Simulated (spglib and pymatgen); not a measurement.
## NbI5 in P2₁/c

Space group P2₁/c (No. 14); a = 10.846 Å, b = 6.657 Å, c = 14.508 Å, α = γ = 90.00°, β = 108.03°

```csv
atom,site,symmetry,x,y,z
Nb,4e,1,0.7810,0.0202,0.1863
I,4e,1,0.0011,0.7258,0.3324
I,4e,1,0.1883,0.7180,0.1454
I,4e,1,0.6068,0.2576,0.0719
I,4e,1,0.3821,0.2561,0.2686
I,4e,1,0.1912,0.2672,0.4529
```

**Question.** Decompose the zone-centre vibrations into irreducible representations and say which are IR or Raman active.

**Answer.** Point group 2/m, 24 atoms in the primitive cell, 72 modes. Γ = 18Ag + 18Bg + 18Au + 18Bu. Acoustic: Au + 2Bu. IR active: 17Au + 16Bu. Raman active: 18Ag + 18Bg. Silent: none. (Labels as in phonopy's character tables, standard setting.)

Structure: Materials Project mp-31487, relaxed with DFT. By spglib and pymatgen, symprec 0.01 Å.
